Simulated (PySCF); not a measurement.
Gas-phase reaction: 2 Ag3Cl3 + 3 H2 ⇌ 6 AgH + 3 Cl2

Energies from PySCF (xtb for GFN2), thermal terms from the rigid-rotor harmonic-oscillator model, ideal gas at 1 bar. † marks an energy on the PBE0/def2-TZVP geometry and frequencies; other levels use their own. MP2 freezes the core. All species are closed-shell singlets. B3LYP is the form with VWN-RPA correlation. Ag: scalar-relativistic def2 core potential, no spin-orbit coupling. MP2 isn't extrapolated to the basis-set limit; its ΔH°(298 K) is 2208.6 kJ in def2-SVP and 2014.0 kJ in def2-TZVPP. The harmonic model lacks anharmonicity and excited electronic states, which grow with temperature; levels with a mode under 35 cm⁻¹ are left out. Soft modes under 120 cm⁻¹ make the harmonic entropy rough for Ag3Cl3.

```json
[
 {"level": "B3LYP/def2-TZVP†", "ΔE electronic, kJ": "1762", "ΔH°(298 K), kJ": "1727", "ΔS°(298 K), J/K": "602", "ΔG°(2500 K), kJ": "380"},
 {"level": "GFN2-xTB", "ΔE electronic, kJ": "908", "ΔH°(298 K), kJ": "874", "ΔS°(298 K), J/K": "583", "ΔG°(2500 K), kJ": "-438"},
 {"level": "MP2/def2-TZVPP†", "ΔE electronic, kJ": "2049", "ΔH°(298 K), kJ": "2014", "ΔS°(298 K), J/K": "602", "ΔG°(2500 K), kJ": "667"},
 {"level": "PBE0/def2-QZVP†", "ΔE electronic, kJ": "1877", "ΔH°(298 K), kJ": "1842", "ΔS°(298 K), J/K": "602", "ΔG°(2500 K), kJ": "494"},
 {"level": "r2SCAN/def2-TZVP†", "ΔE electronic, kJ": "1976", "ΔH°(298 K), kJ": "1941", "ΔS°(298 K), J/K": "602", "ΔG°(2500 K), kJ": "593"},
 {"level": "ωB97X-V/def2-TZVP†", "ΔE electronic, kJ": "2012", "ΔH°(298 K), kJ": "1977", "ΔS°(298 K), J/K": "602", "ΔG°(2500 K), kJ": "630"}
]
```
ΔH° is lowest at GFN2-xTB and highest at MP2/def2-TZVPP†. No reference value is set beside these.
